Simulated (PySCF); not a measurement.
Gas-phase reaction: 2 SbBr3 ⇌ 2 Sb + 3 Br2

Method: PySCF energies plus ideal-gas RRHO corrections (1 bar). † marks an energy on the PBE0/def2-TZVP geometry and frequencies; other levels use their own. CCSD(T) freezes the core. Open shells (unrestricted): Sb (multiplicity 4); the rest are closed-shell singlets. B3LYP is the form with VWN-RPA correlation. Sb: scalar-relativistic def2 core potential, no spin-orbit coupling. Br: all electrons, no relativistic terms. CCSD(T) isn't extrapolated to the basis-set limit.

```tsv
level	ΔH°(298 K), kJ
B3LYP/def2-TZVP†	…
CCSD(T)/def2-TZVPP†	…
HF/def2-TZVP†	…
M06-2X/def2-TZVP†	905
PBE/def2-SVP	…
PBE/def2-TZVP†	1026
PBE0/def2-QZVP†	1006
LDA/def2-TZVP†	1176
```

Task: What belongs in the gaps?

Result: 
- B3LYP/def2-TZVP†, ΔH°(298 K), kJ: 991
- CCSD(T)/def2-TZVPP†, ΔH°(298 K), kJ: 946
- HF/def2-TZVP†, ΔH°(298 K), kJ: 712
- PBE/def2-SVP, ΔH°(298 K), kJ: 1013
